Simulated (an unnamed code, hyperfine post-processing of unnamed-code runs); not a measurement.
# A contact shift by hand: 7Li in Li2CrPCO7

A spin-polarised calculation (DFT, PBEsol+U, plane-wave PAW, default files (PAW set soft_2), collinear spin, scalar-relativistic; the unnamed code) with all Cr moments parallel (S = 1.5 each) puts a spin density ρ↑ − ρ↓ of 0.003258 e/Å³, counted along the moments, at one Li nucleus (2 Cr through links of 82 to 86° (3) and 109° (1)). Take g = 2, spin-only moments and Θ = 0 K (a pure Curie law); γ/2π of 7Li is 16.5483 MHz/T.

**Task.** Find the contact field, the hyperfine constant and the contact shift at 320 K and 360 K, supposing that the crystal is a paramagnet with these local moments at both.

1. A spin density ρ_s carries a moment density μB ρ_s, and the contact field is B_c = (2μ₀/3) μB ρ_s. For 1 e/Å³ that is 7.769 T, so B_c = 0.02531 T.

2. With H = A S·I summed over the ions, A = γB_c/(2πS) = 16.5483 × 0.02531 / 1.5 = 0.279 MHz.

3. In a field B0 the paramagnet reaches only a fraction of saturation, M/M_sat = g μB (S + 1) B0 / [3 k_B (T − Θ)]. At 320 K this is 3.4985e-03 per tesla, or 1.64 % at 4.7 T.

4. The shift is that fraction of B_c over B0, so B0 drops out: δ = 0.02531 × 3.4985e-03 × 10⁶ = 89 ppm at 320 K.

5. At 360 K it scales by (320 − Θ)/(360 − Θ) = 0.889, to 79 ppm.

6. The sign says that the spin at the nucleus is parallel to the Cr moments, as where half-filled orbitals delocalise onto the site. Over this level and the 2 others of the session's ladder with the same moment and an open gap (any hybrids aside), the field runs from 0.0121 to 0.0256 T. Orbital and pseudocontact parts are not included.

Wall times in the study that this comes from, which may hold more runs than are used here (unnamed code, Li2CrPCO7, 24 atoms), all on 8 threads of Intel Xeon Platinum 8488C (Sapphire Rapids), shared host:

| run | level | k-mesh | cutoff | runs | wall time |
| --- | --- | --- | --- | --- | --- |
| relaxation of atoms and fields at the nuclei | PBEsol+U, spin-polarised | 4×3×2 | 420 eV | 1 | 33 s |
| SCF and fields at the nuclei | PBEsol+U, spin-polarised | 4×3×3 | 420 eV | 3 | 9.6 to 14 s each |
| SCF and fields at the nuclei | r2SCAN+U, spin-polarised | 4×3×3 | 500 eV | 1 | 22 s |
| SCF and fields at the nuclei (altered settings) | PBEsol+U, spin-polarised | 4×3×3 | 420 eV | 1 | 9.4 s |

[Hosts, paths, dates, database ids (printed as entryN), source tags and the programs' standing remarks are cut or masked in the printed files.]
